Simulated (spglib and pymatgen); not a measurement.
Space group P4₂/mnm (No. 136); a = b = 7.7935 Å, c = 8.0854 Å, α = β = γ = 90.00°

```json
[
 {"atom": "Rb", "site": "4d", "symmetry": "-4..", "x": "0.0000", "y": "0.5000", "z": "0.2500"},
 {"atom": "Cu", "site": "2a", "symmetry": "m.mm", "x": "0.0000", "y": "0.0000", "z": "0.0000"},
 {"atom": "H", "site": "8j", "symmetry": "..m", "x": "0.0732", "y": "0.0732", "z": "0.3171"},
 {"atom": "Cl", "site": "4g", "symmetry": "m.2m", "x": "0.2080", "y": "0.2080", "z": "0.5000"},
 {"atom": "Cl", "site": "4f", "symmetry": "m.2m", "x": "0.2062", "y": "0.2062", "z": "0.0000"},
 {"atom": "O", "site": "4e", "symmetry": "2.mm", "x": "0.0000", "y": "0.0000", "z": "0.2444"}
]
```

In the conventional cell, repeated periodically, the Cl atom at (0.2062, 0.2062, 0.0000) of the first cell is replaced by Sc; no atom relaxes.

Problem. Give the symmetry of the changed crystal and its independent sites.

Solution. Orthorhombic, point group mm2 (order 4, from 16), Pearson symbol oS52. Sites in one of the equivalent settings:

Space group Amm2 (No. 38); a = 8.0854 Å, b = 11.0217 Å, c = 11.0217 Å, α = 90.00°, β = 90.00°, γ = 90.00°

```json
[
 {"atom": "Rb", "site": "8f", "symmetry": "1", "x": "0.2500", "y": "0.2500", "z": "0.2500"},
 {"atom": "Cu", "site": "2b", "symmetry": "mm2", "x": "0.5000", "y": "0.0000", "z": "0.5000"},
 {"atom": "Cu", "site": "2a", "symmetry": "mm2", "x": "0.0000", "y": "0.0000", "z": "0.0000"},
 {"atom": "H", "site": "4c", "symmetry": ".m.", "x": "0.3171", "y": "0.0000", "z": "0.9268"},
 {"atom": "H", "site": "4c", "symmetry": ".m.", "x": "0.3171", "y": "0.0000", "z": "0.0732"},
 {"atom": "H", "site": "8f", "symmetry": "1", "x": "0.1829", "y": "0.4268", "z": "0.0000"},
 {"atom": "Cl", "site": "4d", "symmetry": "m..", "x": "0.0000", "y": "0.2920", "z": "0.0000"},
 {"atom": "Cl", "site": "2b", "symmetry": "mm2", "x": "0.5000", "y": "0.5000", "z": "0.7080"},
 {"atom": "Cl", "site": "2b", "symmetry": "mm2", "x": "0.5000", "y": "0.5000", "z": "0.2920"},
 {"atom": "Cl", "site": "2a", "symmetry": "mm2", "x": "0.0000", "y": "0.0000", "z": "0.7938"},
 {"atom": "Sc", "site": "2a", "symmetry": "mm2", "x": "0.0000", "y": "0.0000", "z": "0.2062"},
 {"atom": "Cl", "site": "4e", "symmetry": "m..", "x": "0.5000", "y": "0.2062", "z": "0.5000"},
 {"atom": "O", "site": "4c", "symmetry": ".m.", "x": "0.2444", "y": "0.0000", "z": "0.0000"},
 {"atom": "O", "site": "4c", "symmetry": ".m.", "x": "0.2556", "y": "0.0000", "z": "0.5000"}
]
```

The structure is the DFT-relaxed one (GGA, GGA+U or r2SCAN) of Materials Project entry mp-24559. By spglib and pymatgen, symprec 0.01 Å.
